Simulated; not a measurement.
Habitual settings against a tight run: PbF₂ (P1, 3 atoms in the cell)

Self-consistent single point.

```
PbF2
1.0
    0.00000     2.95795     2.95795
    2.95795     0.00000     2.95795
    2.95795     2.95795     0.00000
Pb F
1 2
Direct
  0.00026   0.00067   0.00012
  0.75091   0.75050   0.74881
  0.24883   0.24883   0.25107
```

Method: PBEsol, harder PAW files (source: dft) made with PBE (plane waves).

Base settings: basis.ecutwfc = 1050 eV; kpoints.mp_grid.grid = 5 5 5; kpoints.mp_grid.shift = 0.5 0.5 0.5; hamiltonian.xc = pbesol; hamiltonian.pseudopotentials = {kind: paw, source: dft}; scf.occupations.method = gaussian; scf.occupations.width = 0.05 eV.

Tight run (finer mesh or higher cutoff; not a proven limit): basis.ecutwfc: 1050 eV → 1470 eV; kpoints.mp_grid.grid: 5 5 5 → 7 7 7; scf.convergence.dr2_threshold: default (1e-07 eV) → 1e-09 eV. It gave top of the valence band (on the code's own zero) 6.24 eV; gap on the k-point mesh 4.41 eV; pressure -0.64 GPa; largest force (vector length) 0.026 eV/Å.

Quick runs, as changes from the base:
- A: the base itself
- B: basis.ecutwfc: 1050 eV → 840 eV; kpoints.mp_grid.grid: 5 5 5 → 2 2 2; hamiltonian.xc: pbesol → lda; scf.occupations.method: gaussian → methfessel_paxton; scf.occupations.width: 0.05 eV → 0.2 eV [LDA (PW92)]
- C: basis.ecutwfc: 1050 eV → 630 eV; kpoints.mp_grid.grid: 5 5 5 → 1 1 1; scf.occupations.width: 0.05 eV → 0.2 eV
- D: basis.ecutwfc: 1050 eV → 525 eV; kpoints.mp_grid.grid: 5 5 5 → 4 4 4
- E: kpoints.mp_grid.grid: 5 5 5 → 4 4 4; hamiltonian.xc: pbesol → b3lyp [B3LYP]
- F: kpoints.mp_grid.grid: 5 5 5 → 4 4 4; hamiltonian.xc: pbesol → hse06 [HSE06]

Dashes: time of A, B, C, D, under 30 s; energy of B, E, F, another energy zero; count of E, F, another kind of functional, whose work the count does not hold.

Gaps are read on each run's own mesh, which may miss the band edges.

† marks runs with another functional, U, potentials or spin treatment: their distance from the tight run is not a convergence error alone.

The count of work is k-points × plane waves × bands × iterations; it is no time. Core times come from one kind of shared machine and are given to one figure; runs under 30 s give none.

Pressures in the table are the program's without its Pulay estimate, at a fixed set of plane waves; the tight run's value above holds the estimate.

The starting cell comes from a database of computed structures (which also holds hypothetical and non-ambient phases and stackings), without a prior relaxation at this level. Its atoms were displaced at random from the sites of space group no. 225. Spin-orbit coupling is off. The shifted mesh does not hold Γ, so a gap read on it misses any band edge there.

| run | energy less tight (meV/atom) | pressure less tight (GPa) | largest miss in a force vector (eV/Å) | gap on the mesh less tight (eV) | count of work / tight | core time / tight (rough) |
|---|---|---|---|---|---|---|
| A | 0.2 | -0.01 | 0.000 | 0.090 | 0.18 | – |
| B† | – | -4.63 | 0.163 | 0.708 | 0.0080 | – |
| C | 198.0 | -15.72 | 1.450 | 0.492 | 0.0015 | – |
| D | 1081.8 | -44.34 | 0.006 | 0.150 | 0.032 | – |
| E† | – | 4.00 | 0.003 | 2.032 | – | 8 |
| F† | – | 2.05 | 0.001 | 1.628 | – | 10 |

Among the runs at the tight run's level, the energy misses run from 0.2 to 1081.8 meV/atom.

Left out of this page: 2 runs of the series outside the window shown, repeating another row's setting, or not comparable.

Keys are those of the program.
